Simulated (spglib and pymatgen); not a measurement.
A powder of CdI$_{2}$ is trigonal.

Simulated powder pattern, Cu Kα, λ = 1.54184 Å (kinematic, ideal powder, no thermal factors, no anomalous dispersion; the 18 strongest lines at most, above 1 %, up to 2θ = 90°):

```csv
2θ (°),I/Imax (%)
12.12,90
24.39,16
26.02,100
27.90,92
29.02,48
31.55,65
37.56,49
40.93,29
42.07,87
42.69,22
43.94,22
46.33,23
49.22,14
49.98,16
50.14,16
51.24,17
67.33,38
76.88,14
```

Problem. What lattice and cell parameters give these lines?

Solution. Centring R, a = b = 4.296 Å, c = 43.800 Å, α = β = 90.00°, γ = 120.00°. Lines: 12.12° (0006), 24.39° (0 0 0 12), 26.02° (0 1 -1 5), 27.90° (1 0 -1 7), 29.02° (0 1 -1 8), 31.55° (1 0 -1 10), 37.56° (0 1 -1 14), 40.93° (1 0 -1 16), 42.07° (1 1 -2 0), 42.69° (0 1 -1 17), 43.94° (1 1 -2 6), 46.33° (1 0 -1 19), 49.22° (1 1 -2 12), 49.98° (0 0 0 24), 50.14° (2 0 -2 5), 51.24° (0 2 -2 7), 67.33° (1 1 -2 24), 76.88° (3 0 -3 0). The structure behind the pattern has space group R-3m, hexagonal axes (No. 166); the lines alone need not fix it.

Structure: Materials Project mp-568233, relaxed with DFT. Analysis: spglib and pymatgen, 0.01 Å.
